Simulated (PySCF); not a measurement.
Gas-phase reaction: 3 C₂H₂ (acetylene) + 2 H ⇌ 2 C₃H₄ (allene)

Computed with PySCF and rigid-rotor harmonic-oscillator thermochemistry at 1 bar. 'Table' is the NASA 1993 thermochemical table (part measured, part estimated). † marks an energy on the PBE0/def2-TZVP geometry and frequencies. MP2 freezes the core. Open shells (unrestricted): H (multiplicity 2); the rest are closed-shell singlets. MP2 isn't extrapolated to the basis-set limit.

PBE0/def2-QZVP† gives ΔH°(298 K) = -801.0 kJ.

Task: What does MP2/def2-TZVPP† give, and where does the table lie?

Result: MP2/def2-TZVPP†: -699.1 kJ. Table: -738.8 kJ.
